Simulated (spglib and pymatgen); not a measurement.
```cif
data_Te4Y2
_chemical_formula_sum 'Y2 Te4'
_space_group_name_H-M_alt 'P4/nmm :1'
_space_group_IT_number 129
_space_group_name_Hall 'P 4ab 2ab -1ab'
_cell_length_a 4.44732
_cell_length_b 4.44732
_cell_length_c 8.91585
_cell_angle_alpha 90.000
_cell_angle_beta 90.000
_cell_angle_gamma 90.000
loop_
_space_group_symop_operation_xyz
  'x, y, z'
  '-y+1/2, x+1/2, z'
  '-x, -y, z'
  'y+1/2, -x+1/2, z'
  'x+1/2, -y+1/2, -z'
  '-y, -x, -z'
  '-x+1/2, y+1/2, -z'
  'y, x, -z'
  '-x+1/2, -y+1/2, -z'
  'y, -x, -z'
  'x+1/2, y+1/2, -z'
  '-y, x, -z'
  '-x, y, z'
  'y+1/2, x+1/2, z'
  'x, -y, z'
  '-y+1/2, -x+1/2, z'
loop_
_atom_site_label
_atom_site_type_symbol
_atom_site_symmetry_multiplicity
_atom_site_Wyckoff_symbol
_atom_site_fract_x
_atom_site_fract_y
_atom_site_fract_z
_atom_site_occupancy
Y1 Y 2 c 0.50000 0.00000 0.27156 1
Te1 Te 2 a 0.00000 0.00000 0.00000 1
Te2 Te 2 c 0.00000 0.50000 0.37198 1
```

Q: Describe the stacking of atomic layers parallel to (110) and the surface mesh of an ideal cut.

A: Surface mesh 6.289 Å × 8.916 Å, angle 90.0°, area 56.08 Å². The stacking repeats (up to a lateral shift) every 3.145 Å. Layers (atoms within 0.1 Å grouped), per mesh:

| layer | height (Å) | atoms | gap to next (Å) |
|---|---|---|---|
| 1 | 0.00 | Te2 Y2 | 1.57 |
| 2 | 1.57 | Te2 | 1.57 |

Coordinates from mp-1077365 of the Materials Project (computed, not measured). (spglib and pymatgen; tolerance 0.01 Å.)
